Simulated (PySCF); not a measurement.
Gas-phase reaction: TiCl4 + 4 BrCl ⇌ TiBr4 + 4 Cl2

Method: PySCF energies plus ideal-gas RRHO corrections (1 bar). † marks an energy on the PBE0/def2-TZVP geometry and frequencies. MP2 freezes the core. All species are closed-shell singlets. B3LYP is the form with VWN-RPA correlation. Br: all electrons, no relativistic terms. MP2 isn't extrapolated to the basis-set limit.

PBE/def2-TZVP† gives ΔH°(298 K) = 155 kJ.

Task: What do B3LYP/def2-TZVP†, M06-2X/def2-TZVP†, MP2/def2-TZVPP† give?

Result: B3LYP/def2-TZVP†: 169 kJ; M06-2X/def2-TZVP†: 154 kJ; MP2/def2-TZVPP†: 124 kJ. For scale, ΔH°(298 K) is 155 kJ at this level, 164 kJ at ωB97M-V/def2-TZVP†, and runs from 124 to 196 kJ over the 18 levels computed.
